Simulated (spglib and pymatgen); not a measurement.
K3W2(O2F3)2: a form to analyse

Space group C2/c (No. 15); a = 11.3153 Å, b = 11.6646 Å, c = 8.3450 Å, α = 90.00°, β = 114.49°, γ = 90.00°

```json
[
 {"atom": "K", "site": "8f", "symmetry": "1", "x": "0.1481", "y": "0.1038", "z": "0.5016"},
 {"atom": "K", "site": "4b", "symmetry": "-1", "x": "0.0000", "y": "0.5000", "z": "0.0000"},
 {"atom": "W", "site": "8f", "symmetry": "1", "x": "0.2257", "y": "0.2050", "z": "0.1361"},
 {"atom": "O", "site": "8f", "symmetry": "1", "x": "0.3598", "y": "0.3009", "z": "0.1187"},
 {"atom": "O", "site": "8f", "symmetry": "1", "x": "0.1360", "y": "0.3098", "z": "0.1829"},
 {"atom": "F", "site": "8f", "symmetry": "1", "x": "0.3292", "y": "0.1767", "z": "0.3931"},
 {"atom": "F", "site": "8f", "symmetry": "1", "x": "0.1096", "y": "0.0808", "z": "0.1583"},
 {"atom": "F", "site": "8f", "symmetry": "1", "x": "0.3277", "y": "0.0625", "z": "0.1292"}
]
```

**Question.** Which lines does a powder of this crystal give with Cu Kα radiation (λ = 1.54184 Å)?

**Answer.** Simulated powder pattern, Cu Kα, λ = 1.54184 Å (kinematic, ideal powder, no thermal factors, no anomalous dispersion; the 30 strongest lines at most, above 1 %, up to 2θ = 90°):

| 2θ (°) | d (Å) | I/Imax (%) | hkl |
|---|---|---|---|
| 13.58 | 6.521 | 63 | (-1 1 1) |
| 15.19 | 5.832 | 67 | (020) |
| 17.22 | 5.149 | 100 | (200) |
| 18.77 | 4.729 | 70 | (111) |
| 19.19 | 4.626 | 36 | (021) |
| 22.36 | 3.976 | 15 | (-2 2 1) |
| 22.61 | 3.932 | 15 | (-2 0 2) |
| 22.66 | 3.924 | 9.5 | (-1 1 2) |
| 23.04 | 3.860 | 82 | (220) |
| 25.56 | 3.485 | 18 | (-1 3 1) |
| 27.93 | 3.195 | 13 | (-3 1 2) |
| 28.72 | 3.108 | 17 | (131) |
| 29.02 | 3.076 | 10 | (221) |
| 31.47 | 2.843 | 20 | (-1 3 2) |
| 33.66 | 2.663 | 37 | (-1 1 3) |
| 33.70 | 2.660 | 23 | (311) |
| 34.92 | 2.570 | 35 | (-2 4 1) |
| 35.09 | 2.558 | 12 | (-3 1 3) |
| 35.55 | 2.526 | 14 | (-3 3 2) |
| 36.48 | 2.463 | 17 | (-4 2 2) |
| 40.82 | 2.211 | 24 | (113) |
| 41.55 | 2.174 | 12 | (-3 3 3) |
| 44.71 | 2.027 | 29 | (-4 4 1) |
| 47.63 | 1.909 | 12 | (-3 5 2) |
| 48.49 | 1.877 | 11 | (152) |
| 49.81 | 1.831 | 15 | (-2 6 1) |
| 49.86 | 1.829 | 11 | (-5 3 3) |
| 50.56 | 1.805 | 12 | (024) |
| 51.14 | 1.786 | 10 | (511) |
| 57.59 | 1.600 | 10 | (-4 6 1)+(-7 1 2) |

Coordinates from mp-1224236 of the Materials Project (computed, not measured). Worked out with spglib and pymatgen to 0.01 Å.
